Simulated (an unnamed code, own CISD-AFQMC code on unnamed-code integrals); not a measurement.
CHF, SMILES `[CH]F` (excited triplet) (charge 0, multiplicity 3). This triplet is an excited state, 0.67 eV above the relaxed singlet at the level composite: frozen-core CCSD(T) with HF/cc-pV5Z and the correlation energy extrapolated as X^-3 from cc-pVQZ and cc-pV5Z, plus phaseless AFQMC minus CCSD(T) in cc-pVTZ // PBE0-D3(BJ)/def2-TZVP (unnamed code), with a statistical error of ±0.01 eV.

Cartesian coordinates (Å):
```xyz
3

C     -0.1017     0.3795     0.0000
F      1.0967    -0.1366     0.0000
H     -0.9951    -0.2429     0.0000
```
Charge 0, spin multiplicity 3.

Frozen-core energies in cc-pVDZ from the unnamed code at a geometry from PBE0-D3(BJ)/def2-TZVP; the HF reference has <S^2> = 2.01 and the T1 diagnostic is 0.019.

```
level                                                                             energy (Ha)  difference from CCSDTQ (mHa)
--------------------------------------------------------------------------------  -----------  ----------------------------
HF                                                                                 -137.77443                        296.73
MP2                                                                                -138.04763                         23.53
CCSD                                                                               -138.06461                          6.55
CCSD(T)                                                                            -138.07012                          1.04
CCSDT                                                                              -138.07073                          0.43
CCSDT(Q)                                                                           -138.07122                         -0.06
phaseless AFQMC, CISD trial (own CISD-AFQMC code on the unnamed code integrals; ±0.27 mHa)   -138.07086                          0.30
CCSDTQ                                                                             -138.07116                          0.00
```
